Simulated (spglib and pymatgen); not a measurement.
Space group R-3m, hexagonal axes (No. 166); a = 3.5624 Å, b = 3.5624 Å, c = 18.6413 Å, α = 90.00°, β = 90.00°, γ = 120.00°

| atom | site | symmetry | x | y | z |
|---|---|---|---|---|---|
| K | 3a | -3m | 0.0000 | 0.0000 | 0.0000 |
| Sm | 3b | -3m | 0.0000 | 0.0000 | 0.5000 |
| O | 6c | 3m | 0.0000 | 0.0000 | 0.2303 |

All O atoms are moved by 0.15 Å along [110], the rest is kept.

Problem. Which space group has the crystal after this change?

Solution. Monoclinic, point group 2 (order 2, from 12), Pearson symbol mS8. Sites in one of the equivalent settings:

Space group C2 (No. 5); a = 6.1702 Å, b = 3.5624 Å, c = 6.5453 Å, α = 90.00°, β = 108.31°, γ = 90.00°

```json
[
 {"atom": "K", "site": "2a", "symmetry": "2", "x": "0.0000", "y": "0.0000", "z": "0.0000"},
 {"atom": "Sm", "site": "2b", "symmetry": "2", "x": "0.0000", "y": "0.5000", "z": "0.5000"},
 {"atom": "O", "site": "4c", "symmetry": "1", "x": "0.2303", "y": "0.0421", "z": "0.6909"}
]
```

Coordinates from mp-1178133 of the Materials Project (computed, not measured). (spglib and pymatgen; tolerance 0.01 Å.)
